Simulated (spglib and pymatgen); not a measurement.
**RbCoNiF₆ in Imma**

```cif
data_Co4F24Ni4Rb4
_chemical_formula_sum 'Rb4 Co4 Ni4 F24'
_space_group_name_H-M_alt 'Imma'
_space_group_IT_number 74
_space_group_name_Hall '-I 2b 2'
_cell_length_a 7.30176
_cell_length_b 7.37558
_cell_length_c 10.23551
_cell_angle_alpha 90.000
_cell_angle_beta 90.000
_cell_angle_gamma 90.000
loop_
_atom_site_label
_atom_site_type_symbol
_atom_site_symmetry_multiplicity
_atom_site_Wyckoff_symbol
_atom_site_fract_x
_atom_site_fract_y
_atom_site_fract_z
_atom_site_occupancy
Rb1 Rb 4 e 0.00000 0.25000 0.62040 1
Co1 Co 4 a 0.00000 0.00000 0.00000 1
Ni1 Ni 4 c 0.25000 0.25000 0.25000 1
F1 F 4 e 0.00000 0.75000 0.06941 1
F2 F 4 e 0.00000 0.25000 0.33062 1
F3 F 16 j 0.19057 0.04635 0.12207 1
```

Decompose the zone-centre vibrations into irreducible representations and say which are IR or Raman active.

Point group mmm, 18 atoms in the primitive cell, 54 modes. Γ = 6Ag + 3B1g + 6B2g + 6B3g + 5Au + 10B1u + 9B2u + 9B3u. Acoustic: B1u + B2u + B3u. IR active: 9B1u + 8B2u + 8B3u. Raman active: 6Ag + 3B1g + 6B2g + 6B3g. Silent: 5Au. (Labels as in phonopy's character tables, standard setting.)

The structure is the DFT-relaxed one (GGA, GGA+U or r2SCAN) of Materials Project entry mp-1219591. Analysis: spglib and pymatgen, 0.01 Å.
